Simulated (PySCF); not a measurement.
Gas-phase reaction: 2 Sb(CH₃)₃ ⇌ 2 Sb + 3 C₂H₂ (acetylene) + 6 H₂

Method: PySCF energies (xtb for GFN2) plus ideal-gas RRHO corrections (1 bar). † marks an energy on the PBE0/def2-TZVP geometry and frequencies; other levels use their own. CCSD(T) freezes the core. Open shells (unrestricted): Sb (multiplicity 4); the rest are closed-shell singlets. GFN2 has no spin-polarisation term. B3LYP is the form with VWN-RPA correlation. Sb: scalar-relativistic def2 core potential, no spin-orbit coupling. CCSD(T) isn't extrapolated to the basis-set limit. The harmonic model lacks anharmonicity and excited electronic states, which grow with temperature; levels with a mode under 35 cm⁻¹ are left out. Soft modes under 120 cm⁻¹ make the harmonic entropy rough for Sb(CH₃)₃.

ΔH° and ΔS° at 298 K: B3LYP/def2-TZVP† 1132 kJ, 1028 J/K; BLYP/def2-TZVP† 1057 kJ, 1028 J/K; CCSD(T)/def2-SVP† 1044 kJ, 1028 J/K; GFN2-xTB 1266 kJ, 1027 J/K.

With the heat capacities included, give log10 K (1 bar) at 600, 800, 1000, 1800, 2500 K from B3LYP/def2-TZVP†, BLYP/def2-TZVP†, CCSD(T)/def2-SVP†, GFN2-xTB.


| T (K) | B3LYP/def2-TZVP† | BLYP/def2-TZVP† | CCSD(T)/def2-SVP† | GFN2-xTB |
|---|---|---|---|---|
| 600 | -43.9 | -37.4 | -36.3 | -55.7 |
| 800 | -18.8 | -13.9 | -13.1 | -27.6 |
| 1000 | -3.7 | 0.2 | 0.9 | -10.8 |
| 1800 | 22.7 | 24.9 | 25.2 | 18.8 |
| 2500 | 31.5 | 33.1 | 33.3 | 28.8 |
